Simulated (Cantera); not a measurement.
Source: NASA polynomial tables (part measured, part estimated), evaluated in Cantera. Values are per mole of reaction as written; species without (g) are pure solids or liquids, kept so even where they would boil at 1 bar.

2 NF3(g) + 6 Li(g) = 3 F2(g) + 2 Li3N, with ΔH° = -1021.5 kJ and ΔS° = -620.5 J/K at 300 K.

Problem. How far is the shortcut ΔG° ≈ ΔH°(300 K) − T·ΔS°(300 K) from the full temperature-dependent value at 373, 423, 473, 523, 573, 623, 673, 723, 773, 823 K?

Solution. 
| T (K) | shortcut (kJ) | full (kJ) | difference (kJ) | difference in log10 K |
|---|---|---|---|---|
| 373 | -790.0 | -790.1 | 0.1 | -0.02 |
| 423 | -759.0 | -759.3 | 0.4 | -0.05 |
| 473 | -727.9 | -728.7 | 0.8 | -0.09 |
| 523 | -696.9 | -698.3 | 1.4 | -0.14 |
| 573 | -665.9 | -668.0 | 2.1 | -0.19 |
| 623 | -634.9 | -638.0 | 3.1 | -0.26 |
| 673 | -603.8 | -608.1 | 4.3 | -0.33 |
| 723 | -572.8 | -578.5 | 5.7 | -0.41 |
| 773 | -541.8 | -549.1 | 7.3 | -0.49 |
| 823 | -510.8 | -519.9 | 9.2 | -0.58 |
The shortcut ignores the heat-capacity change of the reaction.
